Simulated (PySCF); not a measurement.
Input for PySCF: R-M06-2X/6-31G* on C4H11N (SMILES CCCCN).

```python
from pyscf import gto, scf, dft, mp
from pyscf.data.elements import chemcore

mol = gto.M(
    atom='''
    C    -1.79690088   -0.10076525    0.53272454
    C    -0.77586712    0.87377753   -0.05139468
    C     0.24894569    0.21906069   -0.98048223
    C     1.15172672   -0.82766082   -0.31524217
    N     1.98288028   -0.36078082    0.79341121
    H    -1.32619194   -0.85022072    1.17184336
    H    -2.32750556   -0.63336299   -0.26050288
    H    -2.53990239    0.42319364    1.13652141
    H    -1.30198575    1.65476041   -0.60696282
    H    -0.25474216    1.38953898    0.76138730
    H    -0.27620162   -0.25669528   -1.81684242
    H     0.88306479    0.99786266   -1.41825867
    H     1.81594597   -1.25053592   -1.07334388
    H     0.54917354   -1.66096697    0.05360390
    H     1.41222832   -0.04274599    1.56749529
    H     2.55533212    0.42554088    0.50604273
    ''',
    basis='6-31g*',
    cart=True,
    charge=0, spin=0, verbose=3, max_memory=1800)
mf = dft.RKS(mol, xc='m062x')
mf.conv_tol = 1e-8
mf.max_cycle = 100
mf.kernel()
if not mf.converged:
    mf = mf.newton().run(mf.mo_coeff, mf.mo_occ)
```

Question: Give the final energy of this run.

Answer: -213.6764 hartree.
